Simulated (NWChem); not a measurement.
|  | SMILES | formula | geometry optimised at |
|---|---|---|---|
| A | [Ti]([F])(=[O])[F] | TiOF2 | PBE0/def2-SVP |
| B | C=[CH][Al]([NH2])[Cl] | C2H5AlClN | PBE0/def2-SVP |
| C | [SiH2](NC)C | C2H9NSi | B3LYP/6-31G* (spherical d) |
| D | C=[C](Cl)[GeH3] | C2H5ClGe | PBE0/def2-SVP |

**Question.** Rank by dipole moment, lowest first, as NWChem gives it at TPSS/pcseg-1. Flexible species stand in one conformer each, which need not be the lowest.

**Answer.** C (0.94 D), D (1.47 D), A (2.27 D), B (2.85 D)
